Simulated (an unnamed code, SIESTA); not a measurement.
**One structure in several programs: LiMg6Mo (P1, 8 atoms in the cell)**

Self-consistent single point.

```
LiMg6Mo
1.0
    4.92169     0.00000     0.00000
    0.00000     3.05482     5.33328
    0.00000    -3.05482     5.33328
Li Mg Mo
1 6 1
Cartesian
  0.02945  -0.02753   9.83417
  0.17417   1.42122   6.90892
 -0.03534  -1.39074   7.21505
  0.04895  -0.13822   4.53702
  2.39875   1.51914   3.44690
  2.47265  -1.53444   3.50497
  2.45520   0.09357   0.85665
  2.29955   0.05698   6.36245
```

Shared settings, as the unnamed code writes them: kpoints.mp_grid.grid = 7 6 6; scf.occupations.method = fermi_dirac; scf.occupations.width = 0.05 eV. Potentials and cutoffs stand in the table.

```json
[
 {"code": "unnamed code", "model": "PBEsol, PAW files made with PBE", "pressure (GPa)": "0.05", "largest force (eV/Å)": "1.764", "cutoff": "420 eV"},
 {"code": "SIESTA", "model": "GGA PBEsol, numerical atomic orbitals DZP, PseudoDojo PBEsol standard norm-conserving potentials (rewritten from UPF to PSML)", "pressure (GPa)": "1.91", "largest force (eV/Å)": "1.968", "cutoff": "grid 350 Ry"}
]
```

Size of the force on each atom (eV/Å): Sizes of forces hide their directions.

```
code      Li1    Mg2    Mg3    Mg4    Mg5    Mg6    Mg7    Mo8
------  -----  -----  -----  -----  -----  -----  -----  -----
unnamed  0.180  1.495  0.467  0.423  0.758  0.187  0.200  1.764
SIESTA  0.198  1.933  0.540  0.484  1.078  0.322  0.385  1.968
```

On the unnamed code's run: spin polarisation is off.

The spread over the programs that give each value: pressure within 1.86 GPa; largest force within 0.204 eV/Å.

SIESTA uses small atom-centred bases, whose incompleteness enters pressures, forces and empty levels differently from a plane-wave cutoff. The unnamed code's pressure is given at a fixed set of plane waves, as the other plane-wave codes print theirs.

On the base mesh (3 3 3) the same programs gave: the unnamed code pressure 0.08 GPa; SIESTA pressure 1.92 GPa.

The starting cell comes from a database of computed structures (which also holds hypothetical and non-ambient phases and stackings), without a prior relaxation at this level. Its atoms were displaced at random from the sites of space group no. 38.

Left out of this page: CP2K (unsound by tests on forces, stress, charge or solver warnings).

Keys are those of the unnamed code.
